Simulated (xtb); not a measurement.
Species: C5H4, SMILES `C#CC1=CC1` (charge 0, multiplicity 1).

Problem. Give a relaxed geometry from GFN2-xTB (xtb).

Solution. the end point of this relaxation (outside a Z-matrix the atoms follow the SMILES, hydrogens last).
Bonded distances (Å): C1–C2 1.204, C1–H6 1.048, C2–C3 1.375, C3–C4 1.308, C3–C5 1.512, C4–C5 1.493, C4–H7 1.061, C5–H8 1.085, C5–H9 1.085. Angles (°): C2–C1–H6 178.7, C1–C2–C3 177.7, C2–C3–C4 153.0, C2–C3–C5 143.6, C4–C3–C5 63.5, C3–C4–C5 64.9, C3–C4–H7 150.0, C5–C4–H7 145.0, C3–C5–C4 51.6, C3–C5–H8 119.2, C3–C5–H9 119.2, C4–C5–H8 119.8, C4–C5–H9 119.8, H8–C5–H9 113.6.
